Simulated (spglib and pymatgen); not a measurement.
Space group Immm (No. 71); a = 4.975 Å, b = 8.539 Å, c = 8.688 Å, α = 90.00°, β = 90.00°, γ = 90.00°

| atom | site | symmetry | x | y | z |
|---|---|---|---|---|---|
| Dy | 2a | mmm | 0.0000 | 0.0000 | 0.0000 |
| Al | 4i | mm2 | 0.0000 | 0.0000 | 0.3492 |
| Al | 4g | m2m | 0.0000 | 0.3463 | 0.0000 |
| Al | 4j | mm2 | 0.5000 | 0.0000 | 0.2024 |
| Cu | 8k | -1 | 0.2500 | 0.2500 | 0.2500 |
| Cu | 4h | m2m | 0.5000 | 0.2303 | 0.0000 |

In the conventional cell, repeated periodically, the Dy atom at (0.0000, 0.0000, 0.0000) of the first cell is removed; no atom relaxes.

**Question.** What space group results, and how do the sites split?

**Answer.** Orthorhombic, point group mmm (order 8, from 8), Pearson symbol oP25. (No energy is implied.) Sites in one of the equivalent settings:

Space group Pmmm (No. 47); a = 4.9754 Å, b = 8.5393 Å, c = 8.6879 Å, α = 90.00°, β = 90.00°, γ = 90.00°

```
atom  site  symmetry       x       y       z
----  ----  --------  ------  ------  ------
Al      2q       mm2  0.0000  0.0000  0.3492
Al      2p       m2m  0.5000  0.1537  0.5000
Al      2s       mm2  0.5000  0.0000  0.2024
Cu      8A         1  0.2500  0.2500  0.2500
Cu      2n       m2m  0.0000  0.2697  0.5000
Dy      1h       mmm  0.5000  0.5000  0.5000
Al      2t       mm2  0.5000  0.5000  0.1508
Al      2m       m2m  0.0000  0.3463  0.0000
Al      2r       mm2  0.0000  0.5000  0.2976
Cu      2o       m2m  0.5000  0.2303  0.0000
```

Structure: Materials Project mp-1225665, relaxed with DFT. By spglib and pymatgen, symprec 0.01 Å.
